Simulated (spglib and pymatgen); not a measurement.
SbPt₃: a form to analyse

A powder of SbPt₃ is tetragonal.

Simulated powder pattern, Cu Kα, λ = 1.54184 Å (kinematic, ideal powder, no thermal factors, no anomalous dispersion; the 18 strongest lines at most, above 1 %, up to 2θ = 90°):

```csv
2θ (°),I/Imax (%)
20.65,1.7
23.08,3.3
34.56,4.3
38.40,100
42.01,18
45.91,31
53.22,2.5
53.78,1.2
58.71,2.0
63.97,21
66.94,10
72.87,2.0
74.35,11
75.80,1.2
79.90,25
82.26,10
```

Question: Assign Miller indices and find the cell.

Answer: Centring I, a = 3.9537 Å, b = 3.9537 Å, c = 17.2048 Å, α = 90.00°, β = 90.00°, γ = 90.00°. Lines: 20.65° (004), 23.08° (101), 34.56° (105), 38.40° (114), 42.01° (008), 45.91° (200), 53.22° (109), 53.78° (118), 58.71° (215), 63.97° (208), 66.94° (220), 72.87° (219), 74.35° (1 1 12), 75.80° (1 0 13), 79.90° (314), 82.26° (228). The structure behind the pattern has space group I4/mmm (No. 139); the lines alone need not fix it.

Coordinates from mp-1078755 of the Materials Project (computed, not measured). Analysis: spglib and pymatgen, 0.01 Å.
